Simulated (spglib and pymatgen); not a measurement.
This cell was written in a non-standard basis with a shifted origin.

```
La(GePd)2
1.0
   -3.60843     1.88906    -1.63673
    1.79225     3.95904     0.61809
    7.61871    -2.25777    -7.63010
Ge La Pd
4 2 4
Direct
  0.90490   0.99378   0.73284
  0.65664   0.49378   0.98458
  0.90490   0.49378   0.23284
  0.65664   0.99378   0.48458
  0.28077   0.99378   0.10871
  0.28077   0.49378   0.60871
  0.03077   0.49378   0.85871
  0.03077   0.99378   0.35871
  0.53077   0.99378   0.85871
  0.53077   0.49378   0.35871
```

Problem. What is the symmetry of this crystal? Give space group, standard cell and sites.

Solution. Tetragonal, point group 4/mmm, Pearson symbol tI10; the primitive cell holds 5 atoms. Sites, in one of the equivalent choices of origin:

Space group I4/mmm (No. 139); a = 4.390 Å, b = 4.390 Å, c = 10.104 Å, α = 90.00°, β = 90.00°, γ = 90.00°

```json
[
 {"atom": "La", "site": "2a", "symmetry": "4/mmm", "x": "0.0000", "y": "0.0000", "z": "0.0000"},
 {"atom": "Ge", "site": "4e", "symmetry": "4mm", "x": "0.0000", "y": "0.0000", "z": "0.3759"},
 {"atom": "Pd", "site": "4d", "symmetry": "-4m2", "x": "0.0000", "y": "0.5000", "z": "0.2500"}
]
```

Structure: Materials Project mp-21033, relaxed with DFT. Analysis: spglib and pymatgen, 0.01 Å.
